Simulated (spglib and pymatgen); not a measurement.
# Na₂ZnS₂ structure problem

```cif
data_Na8S8Zn4
_chemical_formula_sum 'Na8 Zn4 S8'
_space_group_name_H-M_alt 'Ibam'
_space_group_IT_number 72
_space_group_name_Hall '-I 2 2c'
_cell_length_a 6.38108
_cell_length_b 11.14043
_cell_length_c 5.84793
_cell_angle_alpha 90.000
_cell_angle_beta 90.000
_cell_angle_gamma 90.000
loop_
_space_group_symop_operation_xyz
  'x, y, z'
  '-x, -y, -z'
  '-x, -y, z'
  'x, y, -z'
  'x, -y, -z+1/2'
  '-x, y, z+1/2'
  '-x, y, -z+1/2'
  'x, -y, z+1/2'
  'x+1/2, y+1/2, z+1/2'
  '-x+1/2, -y+1/2, -z+1/2'
  '-x+1/2, -y+1/2, z+1/2'
  'x+1/2, y+1/2, -z+1/2'
  'x+1/2, -y+1/2, -z'
  '-x+1/2, y+1/2, z'
  '-x+1/2, y+1/2, -z'
  'x+1/2, -y+1/2, z'
loop_
_atom_site_label
_atom_site_type_symbol
_atom_site_symmetry_multiplicity
_atom_site_Wyckoff_symbol
_atom_site_fract_x
_atom_site_fract_y
_atom_site_fract_z
_atom_site_occupancy
Na1 Na 8 j 0.34762 0.14177 0.00000 1
Zn1 Zn 4 a 0.00000 0.00000 0.25000 1
S1 S 8 j 0.28599 0.38833 0.00000 1
```

Task: Which lines does a powder of this crystal give with neutron radiation (λ = 1.5401 Å)?

Result: Simulated powder pattern, neutron, λ = 1.5401 Å (kinematic, ideal powder, no thermal factors, coherent scattering alone; the 30 strongest lines at most, above 1 %, up to 2θ = 90°):

```csv
2θ (°),I/Imax (%),hkl
15.89,30,(020)
15.99,36,(110)
27.76,59,(130)
30.54,17,(002)
32.30,17,(220)
32.94,54,(211)
34.61,20,(022)
34.65,55,(112)
40.29,21,(231)
41.86,63,(202)
43.06,56,(240)
43.26,18,(310)
44.90,100,(042)
45.04,23,(222)
48.32,22,(321)
52.42,28,(251)
55.82,21,(213)
59.13,42,(332)
63.57,32,(004)
67.14,19,(080)
68.66,30,(172)
70.58,18,(253)
70.73,24,(134)
71.06,19,(181)
74.36,21,(370)
78.52,25,(521)
79.88,44,(244)
82.34,34,(282)
87.06,29,(462)
87.30,31,(183)+(532)
```

Structure: Materials Project mp-8257, relaxed with DFT. Analysis: spglib and pymatgen, 0.01 Å.
